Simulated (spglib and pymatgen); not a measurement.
Simulated powder pattern, Co Kα, λ = 1.79026 Å (kinematic, ideal powder, no thermal factors, no anomalous dispersion; the 14 strongest lines at most, above 1 %, up to 2θ = 90°):

```json
[
 {"2θ (°)": "28.26", "I/Imax (%)": "55"},
 {"2θ (°)": "37.62", "I/Imax (%)": "8.7"},
 {"2θ (°)": "40.62", "I/Imax (%)": "68"},
 {"2θ (°)": "40.84", "I/Imax (%)": "19"},
 {"2θ (°)": "43.02", "I/Imax (%)": "100"},
 {"2θ (°)": "54.26", "I/Imax (%)": "39"},
 {"2θ (°)": "58.96", "I/Imax (%)": "18"},
 {"2θ (°)": "62.30", "I/Imax (%)": "13"},
 {"2θ (°)": "69.93", "I/Imax (%)": "28"},
 {"2θ (°)": "70.08", "I/Imax (%)": "16"},
 {"2θ (°)": "75.86", "I/Imax (%)": "23"},
 {"2θ (°)": "80.32", "I/Imax (%)": "13"},
 {"2θ (°)": "84.28", "I/Imax (%)": "14"},
 {"2θ (°)": "88.49", "I/Imax (%)": "4.8"}
]
```

To which candidate does the pattern belong?
A. Ce(FeSi)2, I4/mmm (No. 139), a = b = 4.0004 Å, c = 9.4130 Å, α = β = γ = 90.00°
B. La(FeSi)2, I4/mmm (No. 139), a = b = 4.0392 Å, c = 9.9402 Å, α = β = γ = 90.00°
C. Eu(FeSi)2, I4/mmm (No. 139), a = b = 3.9257 Å, c = 10.2631 Å, α = β = γ = 90.00°
D. EuAlSi, P-6m2 (No. 187), a = b = 4.2153 Å, c = 4.4867 Å, α = β = 90.00°, γ = 120.00°

C, Eu(FeSi)2, I4/mmm (No. 139), a = b = 3.9257 Å, c = 10.2631 Å, α = β = γ = 90.00°

Other candidates: EuAlSi, DFT-relaxed, Materials Project mp-1225173; La(FeSi)2, DFT-relaxed, Materials Project mp-4088; Ce(FeSi)2, DFT-relaxed, Materials Project mp-3035.

The structure is the DFT-relaxed one (GGA, GGA+U or r2SCAN) of Materials Project entry mp-582357. Analysis: spglib and pymatgen, 0.01 Å.
